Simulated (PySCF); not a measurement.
Gas-phase reaction: 4 SnH2 + 2 H2O → SnO2 + 3 SnH4

Computed with PySCF and rigid-rotor harmonic-oscillator thermochemistry at 1 bar. † marks an energy on the PBE0/def2-TZVP geometry and frequencies; other levels use their own. MP2 and CCSD(T) freeze the core. All species are closed-shell singlets. Sn: scalar-relativistic def2 core potential, no spin-orbit coupling. SnH2, SnO2: computed as isolated molecules; such fragments, hydroxides, amides, oligomers or adducts are transient or little studied in the gas. MP2 isn't extrapolated to the basis-set limit; its ΔH°(298 K) is -28.4 kJ in def2-SVP and -37.3 kJ in def2-TZVPP. CCSD(T) isn't extrapolated to the basis-set limit; its ΔH°(298 K) is 42.7 kJ in def2-SVP and -4.2 kJ in def2-TZVPP. The harmonic model lacks anharmonicity and excited electronic states, which grow with temperature; levels with a mode under 35 cm⁻¹ are left out. Warning, large T1 diagnostic: SnO2 (CCSD(T)/def2-SVP†, CCSD(T)/def2-TZVPP†).

```csv
level,"ΔE electronic, kJ","ΔH°(298 K), kJ","ΔS°(298 K), J/K","ΔG°(600 K), kJ"
BLYP/def2-TZVP†,47,35,-354,247
CCSD(T)/def2-SVP†,55,43,-354,255
CCSD(T)/def2-TZVPP†,8,-4,-354,208
M06-2X/def2-TZVP†,54,42,-354,254
MP2/def2-TZVPP†,-25,-37,-354,175
PBE/def2-SVP,12,0,-351,210
PBE0/def2-TZVP,31,19,-354,231
r2SCAN/def2-TZVP†,-30,-42,-354,170
LDA/def2-TZVP†,-80,-92,-354,120
ωB97M-V/def2-TZVP†,39,28,-354,240
```
ΔH° is lowest at LDA/def2-TZVP† and highest at CCSD(T)/def2-SVP†. No reference value is set beside these.
